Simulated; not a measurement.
## O on Al(111): change of the work function

Wanted: Δφ(θ) for O/Al(111), starting from the bridge site.

Calculated with an electronic-structure code; plane-wave DFT, RPBE, built-in PAW, in the first sound run; inputs show where later runs differ.

Report form: the programs' logs are mostly left out.

## (1) Set-up

The cell holds 4 atoms: 4 Al. Its edges and angles: a = 2.864 Å, b = 2.864 Å, c = 25.015 Å, α = 90.0°, β = 90.0°, γ = 60.0°. Vacuum lies along c.

## (2) The clean slab

The bare slab comes first, as the zero from which every change is counted. The two lowest layers are held at bulk places and the upper ones relax. The dipole correction removes the false field that a one-sided slab makes across the periodic vacuum, so each face gets a flat vacuum level of its own.

input.yaml reads:

```yaml
crystal:
  lattice:
    - [2.8637824638, 0.0, 0.0]
    - [1.4318912319, 2.4801083646, 0.0]
    - [0.0, 0.0, 25.0148057707]
  atoms:
    - { symbol: Al, position: [0.0, 0.0, 0.3597869231] }
    - { symbol: Al, position: [0.3333333333, 0.3333333333, 0.4532623077] }
    - { symbol: Al, position: [0.6666666667, 0.6666666667, 0.5467376923] }
    - { symbol: Al, position: [0.0, 0.0, 0.6402130769] }
kpoints:
  mp_grid: { grid: [12, 12, 1] }
hamiltonian:
  xc: rpbe
scf:
  occupations: { method: fermi_dirac, width: 0.1 }
  convergence: { dr2_threshold: 1.0e-08 }
efield:
  axis: 3
  dipole_correction: true
  ramp_position: 0.97
  ramp_width: 0.06
relax:
  f_tol: 0.02
  max_steps: 60
  constraints: [{ sites: [0, 1] }]
output:
  write_potential: true
  write_density: true
  volumetric_format: npy
```

Run with:

```
> dft run input.yaml --threads 4 --pin off --max-ram 6144MiB --backend cpu --events-out ev --progress --plain --runs-dir out
```

The job ended after 3.1 s (4 threads of Arm Neoverse V1, shared host; peak memory 0.38 GiB; 11 s of CPU time).

The steps of the relaxation:

```tsv
step	energy less that of the first step (eV)	largest force component (eV/Å)
1	0.0000	0.1288
2	-0.0012	0.0596
3	-0.0015	0.0008
```

The run keeps the 6 symmetry operations that it works with, so distortions that break them were not tested.

The atoms that moved most (Å):

```tsv
atom	dx	dy	dz	length
Al3	0.000	0.000	-0.022	0.022
```

The relaxed structure:

```xyz
4
Lattice="2.8638 0.0000 0.0000 1.4319 2.4801 0.0000 0.0000 0.0000 25.0148" Properties=species:S:1:pos:R:3
Al    0.0000    0.0000    9.0000
Al    1.4319    0.8267   11.3383
Al    2.8638    1.6534   13.6548
Al    0.0000    0.0000   16.0175
```

Numbers from this step:

| Quantity | Value |
| --- | --- |
| energy at zero smearing | -2161.0839 eV |
| work function, upper face | 3.966 eV |
| dipole along the normal | 2.13e-4 e·Å |

Running mean over 2.338 Å of the planar mean; the ramp of the sawtooth is left out. Electron's electrostatic potential energy less the Fermi level against z:

```tsv
z (Å)	electron's electrostatic potential energy less the Fermi level (eV)
4	3.97
5	3.96
6	3.87
7	2.86
8	-1.41
9	-4.44
10	-4.62
11	-4.65
12	-4.71
13	-4.71
14	-4.60
15	-4.52
16	-4.44
17	-1.49
18	2.80
19	3.86
20	3.96
21	3.96
```

The relaxation took 3 steps and lowered the energy by 0.0015 eV; the largest force on the free atoms ends at 8.3e-4 eV/Å.

The work function of the upper face is 3.97 eV.

## (3) The covered slab, k-mesh 4×4×1, coverage 0.111 ML

System of this step: Al36O (O/Al(111)). The cell holds 37 atoms: 36 Al and 1 O. Its edges and angles: a = 8.591 Å, b = 8.591 Å, c = 26.220 Å, α = 90.0°, β = 90.0°, γ = 60.0°. Vacuum lies along c.

The clean slab as it ended is repeated in the plane and the adsorbate is set on one face; the cell's size fixes the coverage, and the k-mesh shrinks with it to keep the sampling density about even. Adsorbate and upper layers relax, since the dipole depends on the height.

input.yaml reads:

```yaml
crystal:
  lattice:
    - [8.5913473915, 0.0, 0.0]
    - [4.2956736957, 7.4403250937, 0.0]
    - [0.0, 0.0, 26.2202173708]
  atoms:
    - { symbol: Al, position: [0.0, 0.0, 0.3432465823] }
    - { symbol: Al, position: [0.1111111111, 0.1111111111, 0.4324246603] }
    - { symbol: Al, position: [0.2222222222, 0.2222222222, 0.5207725363] }
    - { symbol: Al, position: [0.0, 0.0, 0.6108826439] }
    - { symbol: Al, position: [0.0, 0.3333333333, 0.3432465823] }
    - { symbol: Al, position: [0.1111111111, 0.4444444444, 0.4324246603] }
    - { symbol: Al, position: [0.2222222222, 0.5555555556, 0.5207725363] }
    - { symbol: Al, position: [0.0, 0.3333333333, 0.6108826439] }
[... 25 atom lines left out ...]
    - { symbol: Al, position: [0.7777777778, 0.7777777778, 0.4324246603] }
    - { symbol: Al, position: [0.8888888889, 0.8888888889, 0.5207725363] }
    - { symbol: Al, position: [0.6666666667, 0.6666666667, 0.6108826439] }
    - { symbol: O, position: [0.1666666667, 0.0, 0.6567534177] }
kpoints:
  mp_grid: { grid: [4, 4, 1] }
hamiltonian:
  xc: rpbe
scf:
  occupations: { method: fermi_dirac, width: 0.1 }
  convergence: { dr2_threshold: 1.0e-08 }
efield:
  axis: 3
  dipole_correction: true
  ramp_position: 0.97
  ramp_width: 0.06
relax:
  f_tol: 0.02
  max_steps: 60
  constraints:
    - { sites: [0, 1, 4, 5, 8, 9, 12, 13, 16, 17, 20, 21, 24, 25, 28, 29, 32, 33] }
output:
  bader: true
  write_potential: true
  write_density: true
  volumetric_format: npy
```

Run time: 6.2 min. Hardware: 4 threads; peak memory 3.3 GiB.

The steps of the relaxation:

```tsv
step	energy less that of the first step (eV)	largest force component (eV/Å)
1	0.0000	1.4432
2	-0.1757	1.1887
3	-0.3391	0.8320
4	-0.5470	0.9560
5	-0.7751	0.8835
6	-0.7590	2.0242
7	-0.8815	0.3014
8	-0.8977	0.0310
9	-0.8984	0.0092
```

Relaxation step 6 was tried and not accepted.

The run keeps the 2 symmetry operations that it works with, so distortions that break them were not tested.

The atoms that moved most (Å):

```tsv
atom	dx	dy	dz	length
O37	0.000	0.827	-0.390	0.915
Al24	0.000	-0.024	-0.080	0.084
Al32	-0.020	0.011	-0.080	0.083
Al20	0.020	0.011	-0.080	0.083
Al4	-0.042	-0.024	0.024	0.054
Al16	0.042	-0.024	0.024	0.054
Al8	0.000	0.049	0.023	0.054
Al28	0.000	-0.005	0.034	0.034
```

Final coordinates:

```
Al O
1.0
     8.59135    0.00000    0.00000
     4.29567    7.44033    0.00000
     0.00000    0.00000   26.22022
Al O
36 1
Direct
  0.00000 0.00000 0.34325
  0.11111 0.11111 0.43242
  0.22203 0.22197 0.52087
  0.99674 0.99671 0.61180
  0.00000 0.33333 0.34325
  0.11111 0.44444 0.43242
  0.22010 0.55657 0.51966
  0.99670 0.33993 0.61176
  0.00000 0.66667 0.34325
  0.11111 0.77778 0.43242
  0.22201 0.88931 0.52093
  0.99929 0.66704 0.61213
  0.33333 0.00000 0.34325
  0.44444 0.11111 0.43242
  0.55660 0.22013 0.51962
  0.33988 0.99671 0.61180
  0.33333 0.33333 0.34325
  0.44444 0.44444 0.43242
  0.55667 0.55657 0.51966
  0.33493 0.33486 0.60783
  0.33333 0.66667 0.34325
  0.44444 0.77778 0.43242
  0.55589 0.88867 0.52103
  0.33497 0.66338 0.60782
  0.66667 0.00000 0.34325
  0.77778 0.11111 0.43242
  0.88934 0.22197 0.52087
  0.66698 0.99938 0.61218
  0.66667 0.33333 0.34325
  0.77778 0.44444 0.43242
  0.88872 0.55590 0.52102
  0.66354 0.33486 0.60783
  0.66667 0.66667 0.34325
  0.77778 0.77778 0.43242
  0.88878 0.88867 0.52103
  0.66700 0.66704 0.61213
  0.11108 0.11118 0.64187
```

This step gave:

- energy at zero smearing: -20020.7282 eV
- work function, upper face: 3.930 eV
- dipole along the normal: 0.003460 e·Å

Running mean over 2.338 Å of the planar mean; the ramp of the sawtooth is left out. Table of electron's electrostatic potential energy less the Fermi level by z:

```tsv
z (Å)	electron's electrostatic potential energy less the Fermi level (eV)
4	3.94
5	3.93
6	3.84
7	2.84
8	-1.42
9	-4.44
10	-4.62
11	-4.65
12	-4.75
13	-4.75
14	-4.63
15	-4.57
16	-4.82
17	-1.91
18	2.57
19	3.83
20	3.92
21	3.93
22	3.93
23	3.93
```

The relaxation took 9 steps and lowered the energy by 0.90 eV; the largest force on the free atoms ends at 0.0092 eV/Å.

The covered face has 3.93 eV, -0.04 eV against the clean one; the bare back face has moved by -0.03 eV, a measure of how thin the slab is.

## (4) The covered slab, k-mesh 6×6×1, coverage 0.25 ML

System of this step: Al16O (O/Al(111)). The cell holds 17 atoms: 16 Al and 1 O. Cell: a = 5.728 Å, b = 5.728 Å, c = 26.220 Å, α = 90.0°, β = 90.0°, γ = 60.0°. Vacuum lies along c.

Another coverage, to see how the dipoles act on each other as their distance changes.

input.yaml reads:

```yaml
crystal:
  lattice:
    - [5.7275649276, 0.0, 0.0]
    - [2.8637824638, 4.9602167292, 0.0]
    - [0.0, 0.0, 26.2202173708]
  atoms:
    - { symbol: Al, position: [0.0, 0.0, 0.3432465823] }
    - { symbol: Al, position: [0.1666666667, 0.1666666667, 0.4324246603] }
    - { symbol: Al, position: [0.3333333333, 0.3333333333, 0.5207725363] }
    - { symbol: Al, position: [0.0, 0.0, 0.6108826439] }
    - { symbol: Al, position: [0.0, 0.5, 0.3432465823] }
    - { symbol: Al, position: [0.1666666667, 0.6666666667, 0.4324246603] }
    - { symbol: Al, position: [0.3333333333, 0.8333333333, 0.5207725363] }
    - { symbol: Al, position: [0.0, 0.5, 0.6108826439] }
    - { symbol: Al, position: [0.5, 0.0, 0.3432465823] }
    - { symbol: Al, position: [0.6666666667, 0.1666666667, 0.4324246603] }
    - { symbol: Al, position: [0.8333333333, 0.3333333333, 0.5207725363] }
    - { symbol: Al, position: [0.5, 0.0, 0.6108826439] }
    - { symbol: Al, position: [0.5, 0.5, 0.3432465823] }
    - { symbol: Al, position: [0.6666666667, 0.6666666667, 0.4324246603] }
    - { symbol: Al, position: [0.8333333333, 0.8333333333, 0.5207725363] }
    - { symbol: Al, position: [0.5, 0.5, 0.6108826439] }
    - { symbol: O, position: [0.25, 0.0, 0.6567534177] }
kpoints:
  mp_grid: { grid: [6, 6, 1] }
hamiltonian:
  xc: rpbe
scf:
  occupations: { method: fermi_dirac, width: 0.1 }
  convergence: { dr2_threshold: 1.0e-08 }
efield:
  axis: 3
  dipole_correction: true
  ramp_position: 0.97
  ramp_width: 0.06
relax:
  f_tol: 0.02
  max_steps: 60
  constraints: [{ sites: [0, 1, 4, 5, 8, 9, 12, 13] }]
output:
  bader: true
  dos: { projected: true, e_range: [-8, 4] }
  write_potential: true
  write_density: true
  volumetric_format: npy
  elf: true
```

Run time: 2.3 min. Hardware: 4 threads; peak memory 1.3 GiB; 9 min of CPU time.

The steps of the relaxation:

```tsv
step	energy less that of the first step (eV)	largest force component (eV/Å)
1	0.0000	1.4694
2	-0.1806	1.2076
3	-0.3555	0.8849
4	-0.5871	1.0237
5	-0.8383	0.8508
6	-0.7134	2.7180
7	-0.9327	0.2317
8	-0.9381	0.0185
```

Relaxation step 6 was tried and not accepted.

Forces are held to the 2 operations that the run works with; a distortion that breaks them can't arise in this run.

The atoms that moved most (Å):

```tsv
atom	dx	dy	dz	length
O17	0.000	0.817	-0.367	0.896
Al16	0.000	-0.008	-0.169	0.169
Al12	0.043	-0.032	0.045	0.069
Al4	-0.043	-0.032	0.045	0.069
Al8	0.000	0.040	0.049	0.063
Al3	-0.017	-0.017	-0.013	0.028
Al11	0.017	-0.017	-0.013	0.028
Al7	0.000	0.013	-0.014	0.019
```

The relaxed structure:

```xyz
17
Lattice="5.7276 0.0000 0.0000 2.8638 4.9602 0.0000 0.0000 0.0000 26.2202" Properties=species:S:1:pos:R:3
Al    0.0000    0.0000    9.0000
Al    1.4319    0.8267   11.3383
Al    2.8465    1.6360   13.6418
Al   -0.0427   -0.0315   16.0621
Al    1.4319    2.4801    9.0000
Al    2.8638    3.3068   11.3383
Al    4.2957    4.1466   13.6411
Al    1.4319    2.5204   16.0665
Al    2.8638    0.0000    9.0000
Al    4.2957    0.8267   11.3383
Al    5.7448    1.6360   13.6418
Al    2.9065   -0.0315   16.0621
Al    4.2957    2.4801    9.0000
Al    5.7276    3.3068   11.3383
Al    7.1595    4.1281   13.6383
Al    4.2957    2.4723   15.8487
O     1.4319    0.8167   16.8528
```

Numbers from this step:

| Item | Value |
| --- | --- |
| energy at zero smearing | -9215.2896 eV |
| work function, upper face | 3.901 eV |
| dipole along the normal | 0.002027 e·Å |

The density of states has structure finer than the step of the table below, so its rows give means over 0.25 eV, whole bins alone (the curve runs from -8 to 1.98 eV). Peaks (eV: height): -4.630: 15.4, -3.190: 16.7, -2.830: 23.5, -1.890: 19.7, -0.180: 18.6, 1.230: 17.8, 1.380: 22.5.

Table of density of states by energy, zero at the Fermi level; means over each step:

```tsv
energy (eV)	density of states (states/eV a cell)
-7.75	5.96
-7.50	3.66
-7.25	5.96
-7.00	7.31
-6.75	3.94
-6.50	4.10
-6.25	5.97
-6.00	6.04
-5.75	3.03
-5.50	6.17
-5.25	8.12
-5.00	2.59
-4.75	5.58
-4.50	8.91
-4.25	5.37
-4.00	2.83
-3.75	6.28
-3.50	4.55
-3.25	6.27
-3.00	5.08
-2.75	8.53
-2.50	7.34
-2.25	6.55
-2.00	7.57
-1.75	4.11
-1.50	6.04
-1.25	6.79
-1.00	7.28
-0.75	5.27
-0.50	5.61
-0.25	7.01
0.00	7.94
0.25	6.87
0.50	7.87
0.75	7.39
1.00	8.78
1.25	8.44
1.50	8.24
1.75	4.51
```

Projected DOS per atom over height of the atomic layer and energy from the Fermi level. Layers: Al4 Al4 Al4 Al4 O from below.

Ten even steps from '_' (0.05 states/eV) to '@' (1.96 states/eV), each cell a mean:
```
........__
::::::..__
::::::::__
::....::__
::......__
........__
::::....__
........__
........__
........__
..::::....
..........
..........
....____::
::::::..==
______..==
........%%
......__==
__....__==
______..@@
__......++
........::
```
Columns: height of the atomic layer (Å) from 9 to 16.9 (not evenly spaced); rows upwards: energy from the Fermi level (eV) from -7.96 to 1.95.

Electrostatic potential energy in the ca plane at fractional y = 0.165, with atoms of Al and O within 0.2 Å of it. With pseudopotentials it is smooth inside the atoms' cores, unlike the true potential.

Ten even steps from '0' (-17 eV) to '9' (5 eV), each cell a mean:
```
41146887678863125775223689999999999999999999
42147887677863125775213689999999999999999999
64467752135775446886545789999999999999999999
87777610102687778888777899999999999999999999
88888503520588888998888999999999999999999999
87788601311688788888778899999999999999999999
76567731014776667887656789999999999999999999
53247875457774235776324689999999999999999999
41136887778863114775213689999999999999999999
53357775457764235776434689999999999999999999
76677730014776567887663249999999999999999999
88788502411688778888850006999999999999999999
88888503520588888888840004999999999999999999
77777620102677778888751018999999999999999999
64457753136775446786545689999999999999999999
```
Columns run along c (16.0 Å, from fractional 0.32 to 0.93 of the cell; values clipped at the 3rd and 97th percentile), rows up along a (5.7 Å). Atoms in or near the plane, at fractional coordinates: Al at (0.43, 0.17), Al at (0.43, 0.67), O at (0.64, 0.17).

Valence density in the ca plane at fractional y = 0.165, with atoms of Al and O within 0.2 Å of it. It is the smooth field of the valence electrons, not physical close to the nuclei.

Ten steps, logarithmic in the rise over the least value, from '0' (0.0 e/Å³) to '9' (6.7 e/Å³), each cell a mean:
```
22222222322222233222223221000000000000000000
23222222322222223222222210000000000000000000
23322222222223322222332210000000000000000000
22222322222322222222232210000000000000000000
22222321112322222222222210000000000000000000
22222322122322222222232210000000000000000000
23322232223223322222332210000000000000000000
23322223322222232222322210000000000000000000
22222222222222223222222211000000000000000000
23322223322223332222233432000000000000000000
23322232223323332222346763100000000000000000
22222321122333322212358985200000000000000000
22222321112333222212368996200000000000000000
22222322222333322222357874200000000000000000
23322222222223332222234542100000000000000000
```
Columns run along c (16.0 Å, from fractional 0.32 to 0.93 of the cell), rows up along a (5.7 Å). Atoms in or near the plane, at fractional coordinates: Al at (0.43, 0.17), Al at (0.43, 0.67), O at (0.64, 0.17).

ELF in the ca plane at fractional y = 0.165, with atoms of Al and O within 0.2 Å of it. It is the smooth field of the valence electrons, not physical close to the nuclei.

Ten even steps from '0' (0.00) to '9' (0.84), each cell a mean:
```
87655566766565567765323331000000000000000000
87655566766665567777654321000000000000000000
88766676556667666556788642000000000000000000
77766751125777654335799863100000000000000000
67666740214777653224689874200000000000000000
77666751115777654224789864200000000000000000
88766664346777765446788753100000000000000000
88665666666666666667766421000000000000000000
87655566766565567776433321000000000000000000
88765666666666667654335653200000000000000000
88766664246767776532368997520000000000000000
77666740115777765311388799731000000000000000
67666740214777765311488589741000000000000000
77766752125777775421379999631000000000000000
88766676566666776643257875310000000000000000
```
Columns run along c (16.0 Å, from fractional 0.32 to 0.93 of the cell), rows up along a (5.7 Å). Atoms in or near the plane, at fractional coordinates: Al at (0.43, 0.17), Al at (0.43, 0.67), O at (0.64, 0.17).

The relaxation took 8 steps and lowered the energy by 0.94 eV; the largest force on the free atoms ends at 0.019 eV/Å.

By hand: a sheet of dipoles makes a step −p/(ε₀A) in the electron's potential. With e/ε₀ = 180.95 V·Å, p = 0.002027 e·Å and A = 28.41 Å², that is −180.95 × (0.002027) / 28.41 = -0.013 eV, and the two vacuum levels of the run differ by -0.013 eV.

The covered face has 3.90 eV, -0.06 eV against the clean one; the bare back face has moved by -0.06 eV, a measure of how thin the slab is.

## (5) Adsorbate added, k-mesh 6×6×1, coverage 0.5 ML

System of this step: Al8O (O/Al(111)). The cell holds 18 atoms: 16 Al and 2 O. Cell: a = 5.728 Å, b = 5.728 Å, c = 26.220 Å, α = 90.0°, β = 90.0°, γ = 60.0°. Vacuum lies along c.

input.yaml: that of step 4 with these lines changed.

```diff
@@ -23,2 +23,3 @@
     - { symbol: O, position: [0.25, 0.0, 0.6567534177] }
+    - { symbol: O, position: [0.75, 0.0, 0.6567534177] }
 kpoints:
@@ -45,2 +46 @@
   volumetric_format: npy
-  elf: true
```

The job ended after 2.6 min (4 threads; peak memory 1.3 GiB; 10 min of CPU time).

Step by step:

```tsv
step	energy less that of the first step (eV)	largest force component (eV/Å)
1	0.0000	2.3965
2	-0.3910	1.6199
3	-0.8939	0.9489
4	-1.5380	1.2891
5	-2.1779	0.5164
6	-2.3070	0.3344
7	-2.3323	0.0773
8	-2.3341	0.0351
9	-2.3345	0.0078
```

The run keeps the 4 symmetry operations that it works with, so distortions that break them were not tested.

The atoms that moved most (Å):

```tsv
atom	dx	dy	dz	length
O18	0.000	0.838	-0.472	0.962
O17	0.000	0.838	-0.472	0.962
Al8	0.000	-0.003	-0.165	0.165
Al16	0.000	-0.003	-0.165	0.165
Al12	0.000	-0.118	0.046	0.127
Al4	0.000	-0.118	0.046	0.127
Al7	0.000	0.033	-0.048	0.058
Al15	0.000	0.033	-0.048	0.058
```

The relaxed structure:

```
Al O
1.0
     5.72756    0.00000    0.00000
     2.86378    4.96022    0.00000
     0.00000    0.00000   26.22022
Al O
16 2
Direct
  0.00000 0.00000 0.34325
  0.16667 0.16667 0.43242
  0.33217 0.33567 0.51881
  0.01189 0.97622 0.61265
  0.00000 0.50000 0.34325
  0.16667 0.66667 0.43242
  0.33001 0.83998 0.51893
  0.00029 0.49943 0.60458
  0.50000 0.00000 0.34325
  0.66667 0.16667 0.43242
  0.83217 0.33567 0.51881
  0.51189 0.97622 0.61265
  0.50000 0.50000 0.34325
  0.66667 0.66667 0.43242
  0.83001 0.83998 0.51893
  0.50029 0.49943 0.60458
  0.16553 0.16895 0.63874
  0.66553 0.16895 0.63874
```

The density of states has structure finer than the step of the table below, so its rows give means over 0.25 eV, whole bins alone (the curve runs from -8 to 1.98 eV). Peaks (eV: height): -7.010: 12.2, -5.080: 13.2, -4.720: 14.4, -2.950: 15.6, -2.830: 13.1, -1.890: 12.7, 1.590: 11.4.

Table of density of states by energy, zero at the Fermi level; means over each step:

```tsv
energy (eV)	density of states (states/eV a cell)
-7.75	4.83
-7.50	5.33
-7.25	6.15
-7.00	7.46
-6.75	6.18
-6.50	5.40
-6.25	6.44
-6.00	6.15
-5.75	5.72
-5.50	6.52
-5.25	8.14
-5.00	7.54
-4.75	7.42
-4.50	7.52
-4.25	6.60
-4.00	3.52
-3.75	4.93
-3.50	4.62
-3.25	6.38
-3.00	7.23
-2.75	8.09
-2.50	6.26
-2.25	4.97
-2.00	5.78
-1.75	7.11
-1.50	5.71
-1.25	6.24
-1.00	7.56
-0.75	4.95
-0.50	3.79
-0.25	6.32
0.00	7.65
0.25	6.01
0.50	7.22
0.75	8.29
1.00	8.02
1.25	8.14
1.50	8.46
1.75	4.62
```

The relaxation took 9 steps and lowered the energy by 2.3 eV; the largest force on the free atoms ends at 0.0078 eV/Å.

The covered face has 3.99 eV, +0.02 eV against the clean one; the bare back face has moved by -0.21 eV, a measure of how thin the slab is.

[end of part 1 of 2]

[Logs are printed without paths, hosts, clocks, repeated set-up lines and the standing remarks that a program may print on its own settings, such as how far it seeks lower states.]

[Hosts, paths, dates, database ids (printed as entryN), source tags and the programs' standing remarks are cut or masked in the printed files.]

[Maps of the electrostatic potential energy from the program leave out the sawtooth potential of an applied field or a dipole correction, so their vacuum need not be flat; planar profiles and work functions include it.]

[The density of states shown here was stored with 400 of the rows of the run's finer table, so its peaks can read low, often by over a quarter, or be missed, and its means over a window can be off by a tenth or more.]
